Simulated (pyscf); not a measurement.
Structures and frequencies: ωB97X-D3(BJ)/def2-SVP in PySCF.

SMILES: [NH2][Ti]([Cl])([OH])[Cl]
```xyz
8

N     -1.5766     0.0489     0.4882
Ti     0.0170    -0.8384     0.5976
O     -0.1849    -2.0658     1.8127
Cl     0.5014    -1.7203    -1.3611
Cl     1.6075     0.5847     1.1382
H     -2.4018    -0.1694     1.0424
H     -1.7445     0.8298    -0.1444
H      0.2460    -2.7801     2.2936
```

Q: What is the homolytic dissociation enthalpy (298 K, ωB97M-D3(BJ)/def2-TZVP) of the O–Ti bond of H₂N–Ti(OH)(Cl)–Cl, to [H₂N–Ti(Cl)–Cl]• + OH•?

A: O–Ti to [H₂N–Ti(Cl)–Cl]• + OH•: 97.9 kcal/mol. The 7 functionals that were run give +94.3 (M06-2X) to +111.0 kcal/mol (PBE). The radicals are drawn with the spin at the cut bond; how far it spreads was not checked. Other isomers of [H₂N–Ti(Cl)–Cl]• were not searched in full and may lie lower. Left out: the spin-orbit lowering of OH. Open-shell species with a d-block atom are single-reference here; other states, and whether the spin sits on metal or ligand, were not checked.
